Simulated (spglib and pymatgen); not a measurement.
# Ce2MgCu2 in P4/mbm

```cif
data_Ce4Cu4Mg2
_chemical_formula_sum 'Ce4 Mg2 Cu4'
_space_group_name_H-M_alt 'P4/mbm'
_space_group_IT_number 127
_space_group_name_Hall '-P 4 2ab'
_cell_length_a 7.72835
_cell_length_b 7.72835
_cell_length_c 3.75176
_cell_angle_alpha 90.000
_cell_angle_beta 90.000
_cell_angle_gamma 90.000
loop_
_atom_site_label
_atom_site_type_symbol
_atom_site_symmetry_multiplicity
_atom_site_Wyckoff_symbol
_atom_site_fract_x
_atom_site_fract_y
_atom_site_fract_z
_atom_site_occupancy
Ce1 Ce 4 h 0.17376 0.32624 0.50000 1
Mg1 Mg 2 a 0.00000 0.00000 0.00000 1
Cu1 Cu 4 g 0.37865 0.12135 0.00000 1
```

Question: Do the factor-group analysis of the Γ-point phonons.

Answer: Point group 4/mmm, 10 atoms in the primitive cell, 30 modes. Γ = 2A1g + 2A2g + 2B1g + 2B2g + 2Eg + A1u + 3A2u + 2B1u + 6Eu. Acoustic: A2u + Eu. IR active: 2A2u + 5Eu. Raman active: 2A1g + 2B1g + 2B2g + 2Eg. Silent: 2A2g + A1u + 2B1u. (Labels as in phonopy's character tables, standard setting.)

Coordinates from mp-22810 of the Materials Project (computed, not measured). (spglib and pymatgen; tolerance 0.01 Å.)
